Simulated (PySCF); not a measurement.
Gas-phase reaction: 3 GeF2 + NF3 = 3 GeF3 + N

Energies from PySCF, thermal terms from the rigid-rotor harmonic-oscillator model, ideal gas at 1 bar. † marks an energy on the PBE0/def2-TZVP geometry and frequencies. MP2 and CCSD(T) freeze the core. Open shells (unrestricted): GeF3 (multiplicity 2), N (multiplicity 4); the rest are closed-shell singlets. Ge: all electrons, no relativistic terms. GeF3: computed as isolated molecules; such fragments, hydroxides, amides, oligomers or adducts are transient or little studied in the gas. MP2 isn't extrapolated to the basis-set limit. CCSD(T) isn't extrapolated to the basis-set limit.

```csv
level,"ΔH°(298 K), kJ"
CCSD(T)/def2-TZVPP†,[?]
M06-2X/def2-TZVP†,-135
MP2/def2-SVP†,-177
PBE/def2-TZVP†,71
LDA/def2-TZVP†,[?]
```

Task: Complete the blanks.

Result: 
- CCSD(T)/def2-TZVPP†, ΔH°(298 K), kJ: -109
- LDA/def2-TZVP†, ΔH°(298 K), kJ: 144
